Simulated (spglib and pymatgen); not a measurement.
Space group Pnma (No. 62); a = 5.7116 Å, b = 3.5270 Å, c = 6.5253 Å, α = β = γ = 90.00°

```tsv
atom	site	symmetry	x	y	z
Fe	4c	.m.	0.0302	0.2500	0.8381
Co	4c	.m.	0.1391	0.2500	0.4321
P	4c	.m.	0.2571	0.2500	0.1187
```

Expand the sites to the full conventional cell.

12 atoms, in fractional coordinates:

| atom | x | y | z |
|---|---|---|---|
| Fe | 0.0302 | 0.2500 | 0.8381 |
| Fe | 0.4698 | 0.7500 | 0.3381 |
| Fe | 0.5302 | 0.2500 | 0.6619 |
| Fe | 0.9698 | 0.7500 | 0.1619 |
| Co | 0.1391 | 0.2500 | 0.4321 |
| Co | 0.3609 | 0.7500 | 0.9321 |
| Co | 0.6391 | 0.2500 | 0.0679 |
| Co | 0.8609 | 0.7500 | 0.5679 |
| P | 0.2429 | 0.7500 | 0.6187 |
| P | 0.2571 | 0.2500 | 0.1187 |
| P | 0.7429 | 0.7500 | 0.8813 |
| P | 0.7571 | 0.2500 | 0.3813 |

Structure: Materials Project mp-1095664, relaxed with DFT. Worked out with spglib and pymatgen to 0.01 Å.
